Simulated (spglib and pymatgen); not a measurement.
```cif
data_H24Br12O12Zn6
_chemical_formula_sum 'Zn6 H24 Br12 O12'
_space_group_name_H-M_alt 'Immm'
_space_group_IT_number 71
_space_group_name_Hall '-I 2 2'
_cell_length_a 8.17185
_cell_length_b 10.19844
_cell_length_c 10.71122
_cell_angle_alpha 90.000
_cell_angle_beta 90.000
_cell_angle_gamma 90.000
loop_
_atom_site_label
_atom_site_type_symbol
_atom_site_symmetry_multiplicity
_atom_site_Wyckoff_symbol
_atom_site_fract_x
_atom_site_fract_y
_atom_site_fract_z
_atom_site_occupancy
Zn1 Zn 4 j 0.00000 0.50000 0.15560 1
Zn2 Zn 2 a 0.00000 0.00000 0.00000 1
H1 H 16 o 0.24960 0.16300 0.07260 1
H2 H 8 l 0.00000 0.07960 0.24990 1
Br1 Br 4 f 0.22550 0.50000 0.00000 1
Br2 Br 8 l 0.00000 0.31090 0.29340 1
O1 O 8 n 0.17710 0.15290 0.00000 1
O2 O 4 i 0.00000 0.00000 0.19830 1
```

Compute the powder pattern for Fe Kα radiation (λ = 1.93735 Å).

Simulated powder pattern, Fe Kα, λ = 1.93735 Å (kinematic, ideal powder, no thermal factors, no anomalous dispersion; the 30 strongest lines at most, above 1 %, up to 2θ = 90°):

```
2θ (°)  I/Imax (%)    hkl
------  ----------  -----
15.07           17  (011)
17.15           36  (101)
17.47           49  (110)
27.32           50  (112)
27.43           48  (200)
27.95           78  (121)
30.41           57  (022)
31.44           26  (211)
34.44           16  (103)
34.70          100  (202)
34.79           40  (031)
35.95           15  (130)
41.19           32  (123)
41.92           21  (132)
42.41           15  (004)
43.75           21  (213)
48.42           17  (312)
54.22           17  (330)
54.69           77  (233)
56.38           15  (224)
56.61           24  (400)
56.78           14  (134)
58.15           18  (323)
60.61           22  (125)
62.57           16  (215)
62.91           17  (152)
65.62           14  (422)
71.16           20  (334)
76.67           16  (352)
88.42           17  (255)
```

Structure: Materials Project mp-643060, relaxed with DFT. Analysis: spglib and pymatgen, 0.01 Å.
